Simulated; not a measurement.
Output of an unnamed-code run (abridged):

```
WARN the atoms were moved onto the symmetric positions of the space group found under crystal.symmetry.tolerance 1.0e-5 (fractional …
WARN dft: RAYON_NUM_THREADS=1 ignored (pool sized by the plan → 1); use --threads N
Pseudopotentials: kind: paw
Pseudopotential: K, paw, valence charge 9
Pseudopotential: Mn, paw, valence charge 15
Pseudopotential: H, paw, valence charge 1
Crystal: 18 atoms, lattice volume = 351.110 Å³
Basis set: ecut = 420 eV, 6903 PW (Γ), exchange–correlation on 108×108×108 points (8 copies of the dense FFT grid, shifted against one another)
Bands: 69, of which v1, the nominal top of the filled ones, is band 47 counted from 1 (46 counted from 0)
Symmetry: 16 space group operations
Space group: I4/mcm (ITA 140), of the structure as read, at distance tolerance 7.1e-5 Å
Magnetic group: BNS 140.541 (UNI 1201), of the structure as read, at distance tolerance 7.1e-5 Å
k-points: 6 of 27
PAW frozen core: K, regenerated for the run's functional, and the local potential with it
PAW frozen core: Mn, regenerated for the run's functional, and the local potential with it
Initial density: superposition of atomic densities (chi_scale 0.1, normalization cell, long waves kept (reshape's long-wave potential 0.10 eV rms))
Starting moments: Σ|m| = 8 μB on 2 of 18 sites
Initial wavefunctions: pseudopotential atomic-orbital guess
Eigensolver: davidson
Functional: x = pbesol(κ = 0.804, μ = 0.12345679012345678), c = pbesol(β = 0.046)
SCF iter   1: F=—  HF=-16997.135783 eV  |F-HF|=—  |Δ(HF+E_count)|=         —  Δρ=4.18e-2 (↑4.18e-2 ↓3.88e-2)  dr2=2.44e1  dr2_m=1.57e-1  M=10.000 μB ∫|m|=10.132 μB  β_m=0.30  ethr=3.10e-3  ⟨swp⟩=8.2  Hψ=3804  notcnv=0  defer=38
Mixer restart at iter 1: flushing history
all-band conjugate gradients solve this SCF's bands
preconditioner: auto → Resta (q_TF=auto, 2.190 Å⁻¹)
spin=Collinear: Resta preconditioning applied to the charge; magnetization (m = ρ↑ − ρ↓) channel mixes plain (no charge-response kernel on spin).
SCF iter   2: F=—  HF=-16991.306656 eV  |F-HF|=—  |Δ(HF+E_count)|=    5.83e0  Δρ=2.17e-2 (↑2.05e-2 ↓2.17e-2)  dr2=3.46e0  dr2_m=8.43e-1  M=10.000 μB ∫|m|=10.103 μB  β_m=0.33  ethr=3.10e-3  ⟨swp⟩=3.5  Hψ=1927  notcnv=0  defer=134
   [... lines left out ...]
SCF iter   7: F=—  HF=-16990.943160 eV  |F-HF|=—  |Δ(HF+E_count)|=   2.82e-4  Δρ=1.09e-4 (↑1.09e-4 ↓4.08e-5)  dr2=6.54e-5  dr2_m=4.66e-6  M=10.000 μB ∫|m|=10.189 μB  β_m=0.91  ethr=1.27e-6  ⟨swp⟩=2.0  Hψ=1047  notcnv=0  defer=144
SCF iter   8: F=—  HF=-16990.943162 eV  |F-HF|=—  |Δ(HF+E_count)|=   1.67e-6  Δρ=1.01e-5 (↑6.13e-6 ↓1.01e-5)  dr2=5.18e-7  dr2_m=9.19e-8  M=10.000 μB ∫|m|=10.189 μB  β_m=0.96  ethr=6.96e-8  ⟨swp⟩=2.0  Hψ=1368  notcnv=0  defer=144
SCF iter   9: F=—  HF=-16990.943162 eV  |F-HF|=—  |Δ(HF+E_count)|=   3.37e-7  Δρ=2.19e-6 (↑2.19e-6 ↓1.95e-6)  dr2=5.67e-8  dr2_m=2.85e-10  M=10.000 μB ∫|m|=10.189 μB  β_m=0.91  ethr=5.51e-10  ⟨swp⟩=2.0  Hψ=1392  notcnv=0  defer=144
SCF iter  10: F=-16990.943162 eV  HF=-16990.943162 eV  |F-HF|=1.30e-8  |Δ(HF+E_count)|=   1.79e-8  Δρ=1.16e-6 (↑1.13e-6 ↓1.16e-6)  dr2=1.91e-8  dr2_m=9.33e-11  M=10.000 μB ∫|m|=10.189 μB  ethr=6.03e-11  ⟨swp⟩=13.8  Hψ=4780  notcnv=0
SCF 1 converged in 10 iterations: F = -16990.943162 eV  dr2 = 1.91e-8
WARN: an SCF from antiferromagnetic starting moments (0.00, 0.00, 0.00, 0.00, 0.00, 0.00, -4.11, 4.11, 0.00, 0.00, 0.00, 0.00, 0.00, 0.00, 0.00, 0.00, 0.00, …
SCF converged after 10 iterations
Magnetization: 10.0000 μB (52.0000 up, 42.0000 down)
Absolute magnetization: 10.1894 μB (∫|ρ↑−ρ↓|, with the PAW one-centre terms)
Spin contamination: 0.0538 ħ² per cell (⟨S²⟩ above its minimum at these occupations)
Per-site moments (μB) at R_I (Å): [(0.013153685823655099, 1.1356726508102708), (0.01315368582365623, 1.1356726508102708), (0.013153685823656162, 1.1356726508102706), (0.013153685823655347, 1.1356726508102708), (0.014353319098279412, [...]
Free energy (F): -16990.943162 eV
Harris-Foulkes:  -16990.943162 eV  (|F-HF|=1.30e-8)
Internal energy: -16990.943162 eV  (E = F + TS)
E sigma→0 (E₀):  -16990.943162 eV
Entropy (-TS):   -0.000000 eV (-0.000 meV/atom)
Fermi energy:    3.177553 eV
--- Per-component energies (eV) ---
  E_band       = -1545.555620
  E_kinetic    = 2242.647745
  E_local      = -9981.454060  (includes V_loc(G=0)·N_el)
  E_nonlocal   = 591.576724
  E_hartree    = 3879.459414
  E_xc         = -1105.257140
  E_vxc        = -1374.315307  (∫ρ·V_xc dr)
  E_paw        = -7120.706537  (= ΣΔE_a)
  E_vpaw       = -782.931768  (= ΣTr[D̂ρ^β])
  E_aug_tail   = -0.010886  (compensation charges beyond the density's cutoff)
  E_ewald      = -5498.185033
  E_core_change = 0.986612  (= ΣΔE_core)
  E_smearing   = -0.000000  (= −TS)
  E_closure    = -0.000000  (closes the sum)
   [... lines left out ...]
  max |Σ_I F_I| component: 2.78e-17 eV/Å
--- Stress (GPa, compression-positive) ---
       -1.559350       0.000000      -0.000000
        0.000000      -1.559350       0.000000
        0.000000      -0.000000      -1.591169
  P = ⅓ Tr σ = -1.5700 GPa (-15.700 kbar)
  The stress holds the Pulay correction. Without it, at fixed plane waves, as pw.x and ABINIT print it: P = -1.6224 GPa
--- Band table (eV; the first three rows and the last of 12) ---
  k-point 0 ↑: bands = ["-78.1469", "-78.1469", "-47.0151", "-47.0151", "-47.0151", "-47.0151", "-46.9664", "-46.9664", "-27.3566", "-27.3554", "-27.1464", "-27.1307", "-27.1307", "-27.1238", "-10.9659", "-10.9659", "-10.9581", "-10.9427", [...]
  k-point 1 ↑: bands = ["-78.1469", "-78.1469", "-47.0151", "-47.0151", "-47.0151", "-47.0151", "-46.9664", "-46.9664", "-27.3561", "-27.3555", "-27.1397", "-27.1343", "-27.1308", "-27.1271", "-10.9724", "-10.9444", "-10.9431", "-10.9370", [...]
  k-point 2 ↑: bands = ["-78.1469", "-78.1469", "-47.0151", "-47.0151", "-47.0151", "-47.0151", "-46.9664", "-46.9664", "-27.3561", "-27.3556", "-27.1429", "-27.1352", "-27.1287", "-27.1251", "-10.9603", "-10.9552", "-10.9476", "-10.9453", [...]
  k-point 5 ↓: bands = ["-73.7699", "-73.7699", "-42.6951", "-42.6951", "-42.6951", "-42.6951", "-42.6890", "-42.6890", "-27.3422", "-27.3421", "-27.1289", "-27.1208", "-27.1144", "-27.1108", "-10.9253", "-10.9222", "-10.9213", "-10.9185", [...]
```

The structure:

```xyz
18
Lattice="-3.8671 3.8671 5.8696 3.8671 -3.8671 5.8696 3.8671 3.8671 -5.8696" Properties=species:S:1:pos:R:3 pbc="T T T"
K      5.3084     1.4413     0.0000
K     -1.4413     2.4258     5.8696
K      2.4258     1.4413     5.8696
K      1.4413     2.4258     0.0000
K      0.0000     0.0000     2.9348
K      0.0000     0.0000     8.8044
Mn     3.8671     0.0000     2.9348
Mn     0.0000     3.8671     2.9348
H      4.8530     0.9859     4.0168
H     -0.9859     2.8812     1.8528
H     -0.9859     4.8530     4.0168
H      4.8530    -0.9859     1.8528
H      2.8812    -0.9859     4.0168
H      0.9859     4.8530     1.8528
H      0.9859     2.8812     4.0168
H      2.8812     0.9859     1.8528
H      0.0000     0.0000     5.8696
H      0.0000     0.0000     0.0000
```
Moments meant for the start (each program seeds them in its own way; μB, in the order of the atoms K K K K K K Mn Mn H H H H H H H H H H): 0.0 0.0 0.0 0.0 0.0 0.0 4.0 4.0 0.0 0.0 0.0 0.0 0.0 0.0 0.0 0.0 0.0 0.0.

Problem. What input produced this log?

Solution. Other spellings and defaults could give the same log, and not every line can be read from it. The input that was run (DFT, PBEsol, plane waves, default PAW files made with PBE):

Input for the unnamed code:
```yaml
# K3MnH5
crystal:
  lattice:
    - [-3.867123, 3.867123, 5.869575]
    - [3.867123, -3.867123, 5.869575]
    - [3.867123, 3.867123, -5.869575]
  atoms:
    - { symbol: K, position_ang: [5.308400, 1.441277, -0.000000] }
    - { symbol: K, position_ang: [-1.441277, 2.425846, 5.869575] }
    - { symbol: K, position_ang: [2.425846, 1.441277, 5.869575] }
    - { symbol: K, position_ang: [1.441277, 2.425846, 0.000000] }
    - { symbol: K, position_ang: [0.000000, 0.000000, 2.934788] }
    - { symbol: K, position_ang: [-0.000000, 0.000000, 8.804362] }
    - { symbol: Mn, position_ang: [3.867123, 0.000000, 2.934788], spin: 4.0 }
    - { symbol: Mn, position_ang: [-0.000000, 3.867123, 2.934788], spin: 4.0 }
    - { symbol: H, position_ang: [4.853007, 0.985884, 4.016785] }
    - { symbol: H, position_ang: [-0.985884, 2.881239, 1.852790] }
    - { symbol: H, position_ang: [-0.985884, 4.853007, 4.016785] }
    - { symbol: H, position_ang: [4.853007, -0.985884, 1.852790] }
    - { symbol: H, position_ang: [2.881239, -0.985884, 4.016785] }
    - { symbol: H, position_ang: [0.985884, 4.853007, 1.852790] }
    - { symbol: H, position_ang: [0.985884, 2.881239, 4.016785] }
    - { symbol: H, position_ang: [2.881239, 0.985884, 1.852790] }
    - { symbol: H, position_ang: [0.000000, 0.000000, 5.869575] }
    - { symbol: H, position_ang: [0.000000, 0.000000, 0.000000] }
basis:
  ecutwfc: 420.0
kpoints:
  mp_grid: { grid: [3, 3, 3] }
hamiltonian:
  xc: pbesol
  pseudopotentials: { kind: paw }
magnetization:
  spin_polarized: true
scf:
  occupations: { method: fermi_dirac, width: 0.05 }
output:
  forces: true
  eigenvalues: true
  stress: true
```

The starting cell comes from a database of computed structures (which also holds hypothetical and non-ambient phases and stackings), without a prior relaxation at this level. Its lattice was rescaled by a random factor within 2.5 % of one. The magnetic order is the one reached from the typed start; others were not searched systematically. The program warned that, by what it read of turns of the moments, another magnetic order lies lower. The unnamed code's pressure includes its estimate of the finite-basis (Pulay) stress.

The unnamed code is a quantum-chemistry and plane-wave program.
